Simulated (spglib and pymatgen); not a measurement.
Space group C2 (No. 5); a = 12.109 Å, b = 8.572 Å, c = 8.562 Å, α = γ = 90.00°, β = 134.77°

```json
[
 {"atom": "Sm", "site": "4c", "symmetry": "1", "x": "0.3759", "y": "0.2510", "z": "0.1244"},
 {"atom": "Sm", "site": "2a", "symmetry": "2", "x": "0.0000", "y": "0.3723", "z": "0.0000"},
 {"atom": "Eu", "site": "2b", "symmetry": "2", "x": "0.5000", "y": "0.6275", "z": "0.5000"},
 {"atom": "Eu", "site": "4c", "symmetry": "1", "x": "0.2507", "y": "0.4990", "z": "0.6240"},
 {"atom": "S", "site": "4c", "symmetry": "1", "x": "0.1719", "y": "0.6758", "z": "0.2422"},
 {"atom": "S", "site": "4c", "symmetry": "1", "x": "0.0755", "y": "0.0740", "z": "0.8976"},
 {"atom": "S", "site": "4c", "symmetry": "1", "x": "0.3215", "y": "0.3201", "z": "0.3891"},
 {"atom": "S", "site": "4c", "symmetry": "1", "x": "0.0747", "y": "0.4303", "z": "0.7588"}
]
```

Task: List the strongest reflections for Fe Kα radiation (λ = 1.93735 Å).

Result: Simulated powder pattern, Fe Kα, λ = 1.93735 Å (kinematic, ideal powder, no thermal factors, no anomalous dispersion; the 30 strongest lines at most, above 1 %, up to 2θ = 90°):

```tsv
2θ (°)	d (Å)	I/Imax (%)	hkl
32.04	3.510	50	(111)
32.11	3.503	100	(021)+(-1 1 2)
32.13	3.501	49	(-3 1 1)
32.15	3.498	50	(-2 2 1)
32.19	3.494	51	(-3 1 2)
41.72	2.721	22	(201)
41.76	2.718	44	(310)
41.82	2.714	23	(-4 0 1)
41.86	2.712	23	(-2 0 3)
41.86	2.711	42	(130)
41.88	2.710	46	(-1 3 1)
41.92	2.708	45	(-3 1 3)
41.96	2.706	21	(-4 0 3)
49.86	2.298	14	(112)
49.89	2.297	14	(221)
49.96	2.294	14	(131)
49.98	2.293	13	(-4 2 1)
50.00	2.292	13	(-1 3 2)
50.02	2.291	12	(-3 3 1)
50.04	2.291	13	(-5 1 2)
50.06	2.289	14	(-3 3 2)
50.10	2.288	13	(-4 2 3)
50.11	2.287	13	(-5 1 3)
60.56	1.921	18	(420)
60.68	1.918	27	(240)+(-6 0 2)
60.73	1.916	19	(-2 4 2)
60.77	1.915	19	(-4 2 4)
63.94	1.830	13	(-1 3 3)
88.32	1.390	13	(-2 6 1)+(-5 5 2)
88.49	1.388	14	(-7 1 6)+(-8 2 5)
```

Structure: Materials Project mp-675396, relaxed with DFT. By spglib and pymatgen, symprec 0.01 Å.
